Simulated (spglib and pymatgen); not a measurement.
## CeY(MgNi4)2 structure problem

Data:

```xyz
12
Lattice="2.4724 1.4274 8.0710 -2.4724 1.4274 8.0710 0.0000 -2.8549 8.0710" Properties=species:S:1:pos:R:3 pbc="T T T"
Ce     0.0000     0.0000    24.2103
Y      0.0000     0.0000    12.1066
Mg     0.0000     0.0000     3.0359
Mg     0.0000     0.0000    15.1245
Ni    -1.2469    -0.7199     9.5853
Ni     1.2469    -0.7199     9.5853
Ni     0.0000     1.4398     9.5853
Ni     1.2280     0.7090     5.5557
Ni    -1.2280     0.7090     5.5557
Ni     0.0000    -1.4179     5.5557
Ni     0.0000     0.0000    19.6631
Ni     0.0000     0.0000     7.5547
```

Problem. Determine the space group and list the independent atoms.

Solution. Trigonal, point group 3m, Pearson symbol hR12; the primitive cell holds 12 atoms. Sites, in one of the equivalent choices of origin:

Space group R3m, hexagonal axes (No. 160); a = b = 4.9447 Å, c = 24.2129 Å, α = β = 90.00°, γ = 120.00°

| atom | site | symmetry | x | y | z |
|---|---|---|---|---|---|
| Ce | 3a | 3m | 0.0000 | 0.0000 | 0.0001 |
| Y | 3a | 3m | 0.0000 | 0.0000 | 0.5000 |
| Mg | 3a | 3m | 0.0000 | 0.0000 | 0.8746 |
| Mg | 3a | 3m | 0.0000 | 0.0000 | 0.3754 |
| Ni | 9b | .m | 0.1652 | 0.3305 | 0.2708 |
| Ni | 9b | .m | 0.3355 | 0.1678 | 0.1039 |
| Ni | 3a | 3m | 0.0000 | 0.0000 | 0.1879 |
| Ni | 3a | 3m | 0.0000 | 0.0000 | 0.6880 |

The structure is the DFT-relaxed one (GGA, GGA+U or r2SCAN) of Materials Project entry mp-1226870. By spglib and pymatgen, symprec 0.01 Å.
